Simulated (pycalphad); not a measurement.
Computed with pycalphad from the COST 507 light-alloy database (1999), at 1 atm. The data set is of 1999 and partly superseded.

Molar enthalpy of Al-0.96Sn-7.23Zn (at.%) in equilibrium (SER reference):

```json
[
 {"T (°C)": "827", "H (kJ/mol)": "34.74", "phases": "LIQUID"},
 {"T (°C)": "787", "H (kJ/mol)": "33.48", "phases": "LIQUID"},
 {"T (°C)": "747", "H (kJ/mol)": "32.21", "phases": "LIQUID"},
 {"T (°C)": "707", "H (kJ/mol)": "30.94", "phases": "LIQUID"},
 {"T (°C)": "667", "H (kJ/mol)": "29.67", "phases": "LIQUID"},
 {"T (°C)": "627", "H (kJ/mol)": "27.84", "phases": "LIQUID + FCC_A1"},
 {"T (°C)": "587", "H (kJ/mol)": "18.65", "phases": "FCC_A1 + LIQUID"},
 {"T (°C)": "547", "H (kJ/mol)": "16.08", "phases": "FCC_A1 + LIQUID"},
 {"T (°C)": "507", "H (kJ/mol)": "14.51", "phases": "FCC_A1 + LIQUID"},
 {"T (°C)": "467", "H (kJ/mol)": "13.18", "phases": "FCC_A1 + LIQUID"},
 {"T (°C)": "427", "H (kJ/mol)": "11.94", "phases": "FCC_A1 + LIQUID"},
 {"T (°C)": "387", "H (kJ/mol)": "10.74", "phases": "FCC_A1 + LIQUID"},
 {"T (°C)": "347", "H (kJ/mol)": "9.58", "phases": "FCC_A1 + LIQUID"},
 {"T (°C)": "307", "H (kJ/mol)": "8.44", "phases": "FCC_A1 + LIQUID"},
 {"T (°C)": "267", "H (kJ/mol)": "7.32", "phases": "FCC_A1 + LIQUID"},
 {"T (°C)": "227", "H (kJ/mol)": "6.22", "phases": "FCC_A1 + LIQUID"},
 {"T (°C)": "187", "H (kJ/mol)": "4.79", "phases": "FCC_A1 + HCP_ZN + BCT_A5"},
 {"T (°C)": "147", "H (kJ/mol)": "3.50", "phases": "FCC_A1 + HCP_ZN + BCT_A5"},
 {"T (°C)": "107", "H (kJ/mol)": "2.30", "phases": "FCC_A1 + HCP_ZN + BCT_A5"}
]
```

Cooling from 667 °C to 187 °C, across the freezing range, releases 24.9 kJ/mol, or 812 J/g. The slope is 32 J/(mol K) in the liquid and 32 J/(mol K) just below the solidus, where it includes any heat of precipitation. Liquidus 628 °C, solidus 197 °C. Changes were sought between steps of 40 K, so a narrower field can be missed.

FCC_A1 is fcc; HCP_ZN is hcp (Zn); BCT_A5 is bct (Sn).
